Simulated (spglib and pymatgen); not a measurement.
**K$_{5}$Pb$_{24}$ in I-43m**

Space group I-43m (No. 217); a = b = c = 12.456 Å, α = β = γ = 90.00°

```tsv
atom	site	symmetry	x	y	z
K	8c	.3m	0.3184	0.3184	0.3184
K	2a	-43m	0.0000	0.0000	0.0000
Pb	24g	..m	0.0955	0.0955	0.2950
Pb	24g	..m	0.0403	0.3605	0.3605
```

Q: Decompose the zone-centre vibrations into irreducible representations and say which are IR or Raman active.

A: Point group -43m, 29 atoms in the primitive cell, 87 modes. Γ = 5A1 + 2A2 + 7E + 9T1 + 13T2. Acoustic: T2. IR active: 12T2. Raman active: 5A1 + 7E + 12T2. Silent: 2A2 + 9T1. (Labels as in phonopy's character tables, standard setting.)

The structure is the DFT-relaxed one (GGA, GGA+U or r2SCAN) of Materials Project entry mp-21613. By spglib and pymatgen, symprec 0.01 Å.
